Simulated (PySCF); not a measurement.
Gas-phase reaction: N2 + 3 H2 + 2 Si → 2 HSiNH2

Method: PySCF energies plus ideal-gas RRHO corrections (1 bar). † marks an energy on the PBE0/def2-TZVP geometry and frequencies; other levels use their own. CCSD(T) freezes the core. Open shells (unrestricted): Si (multiplicity 3, electronic degeneracy 9); the rest are closed-shell singlets. Spin-orbit splitting is ignored; it lowers the true energy and changes the entropy of Si. HSiNH2: computed as isolated molecules; such fragments, hydroxides, amides, oligomers or adducts are transient or little studied in the gas. CCSD(T) isn't extrapolated to the basis-set limit; its ΔH°(298 K) is -585.1 kJ in def2-SVP and -649.5 kJ in def2-TZVPP. The harmonic model lacks anharmonicity and excited electronic states, which grow with temperature; levels with a mode under 35 cm⁻¹ are left out. Internal rotation in HSiNH2 is treated as a harmonic vibration of one conformer, which makes the entropy rough.

ΔH° and ΔS° at 298 K: BLYP/def2-TZVP† -644 kJ, -429 J/K; CCSD(T)/def2-SVP† -585 kJ, -429 J/K; PBE/def2-SVP -716 kJ, -429 J/K; PBE0/def2-TZVP -710 kJ, -429 J/K; r2SCAN/def2-TZVP† -697 kJ, -429 J/K.

With the heat capacities included, give log10 K (1 bar) at 800, 1400, 1600, 2000, 2500 K from BLYP/def2-TZVP†, CCSD(T)/def2-SVP†, PBE/def2-SVP, PBE0/def2-TZVP, r2SCAN/def2-TZVP†.


| T (K) | BLYP/def2-TZVP† | CCSD(T)/def2-SVP† | PBE/def2-SVP | PBE0/def2-TZVP | r2SCAN/def2-TZVP† |
|---|---|---|---|---|---|
| 800 | 18.9 | 15.0 | 23.6 | 23.2 | 22.4 |
| 1400 | 0.5 | -1.7 | 3.2 | 2.9 | 2.5 |
| 1600 | -2.6 | -4.5 | -0.1 | -0.4 | -0.8 |
| 2000 | -6.8 | -8.3 | -4.8 | -5.1 | -5.4 |
| 2500 | -10.2 | -11.4 | -8.5 | -8.8 | -9.0 |
